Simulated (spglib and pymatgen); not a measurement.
## Eu(GeRh)$_{2}$: a form to analyse

```
Eu(GeRh)2
1.0
   -2.08282     2.08282     5.30769
    2.08282    -2.08282     5.30769
    2.08282     2.08282    -5.30769
Eu Ge Rh
1 2 2
Direct
  0.00000   0.00000   0.00000
  0.37118   0.37118   0.00000
  0.62882   0.62882   0.00000
  0.75000   0.25000   0.50000
  0.25000   0.75000   0.50000
```

### Question
Compute the reciprocal basis b1, b2, b3 (a_i·b_j = 2π δ_ij).

### Answer
rows in 1/Å:
```
0.0000  1.5083  0.5919
1.5083  0.0000  0.5919
1.5083  1.5083  0.0000
```

Zone volume 2.693 Å⁻³.

### Question
Reduce the Γ-centred 16×16×16 Monkhorst–Pack mesh by symmetry and time reversal: how many points are left?

### Answer
349 of 4096.

Coordinates from mp-626981 of the Materials Project (computed, not measured). By spglib and pymatgen, symprec 0.01 Å.
